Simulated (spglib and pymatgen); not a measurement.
An unreduced description of a crystal follows.

```
CELL_PARAMETERS angstrom
      6.50883   -11.27362     0.00000
      6.50883    11.27362     0.00000
      6.50883    11.27362     4.44676
ATOMIC_POSITIONS crystal
  Cl 0.70495 0.22299 0.86675
  Cl 0.69165 0.52679 0.36015
  Cl 0.42965 0.19609 0.86145
  Cl 0.27045 0.46169 0.36565
  Cl 0.63285 0.88329 0.36135
  Cl 0.03595 0.88939 0.86145
  Cl 0.35315 0.84989 0.36565
  Cl 0.46025 0.94539 0.85855
  Cl 0.12295 0.28309 0.86145
  Cl 0.37655 0.57019 0.85855
  Cl 0.75175 0.86169 0.85855
  Cl 0.29355 0.21699 0.36015
  Cl 0.60335 0.12869 0.36015
  Cl 0.79285 0.60879 0.86675
  Cl 0.93585 0.79929 0.36135
  Cl 0.01985 0.18629 0.36135
  Cl 0.09075 0.52089 0.86675
  Cl 0.96495 0.54439 0.36565
  Eu 0.52965 0.62189 0.36265
  Eu 0.19815 0.78809 0.86265
  Eu 0.19595 0.95489 0.36265
  Eu 0.52975 0.45719 0.86265
  Eu 0.86065 0.11969 0.86265
  Eu 0.86295 0.28819 0.36265
  Na 0.19619 0.87315 0.11115
  Na 0.86285 0.70499 0.61265
  Na 0.52952 0.28642 0.36455
```

Question: Find the space group, the conventional cell and the occupied Wyckoff positions.

Answer: Trigonal, point group 3, Pearson symbol hP27; the primitive cell holds 27 atoms. Sites, in one of the equivalent choices of origin:

Space group P3 (No. 143); a = b = 13.018 Å, c = 4.447 Å, α = β = 90.00°, γ = 120.00°

```tsv
atom	site	symmetry	x	y	z
Na	1a	3..	0.0000	0.0000	0.0002
Na	1c	3..	0.6667	0.3333	0.4987
Na	1b	3..	0.3333	0.6667	0.7521
Eu	3d	1	0.3332	0.3331	0.7502
Eu	3d	1	0.0022	0.3353	0.2502
Cl	3d	1	0.1579	0.2279	0.2543
Cl	3d	1	0.2300	0.0730	0.7489
Cl	3d	1	0.1712	0.4307	0.7477
Cl	3d	1	0.1111	0.5974	0.2461
Cl	3d	1	0.4332	0.2601	0.2490
Cl	3d	1	0.5097	0.1021	0.7532
```

The structure is the DFT-relaxed one (GGA, GGA+U or r2SCAN) of Materials Project entry mp-676909. Worked out with spglib and pymatgen to 0.01 Å.
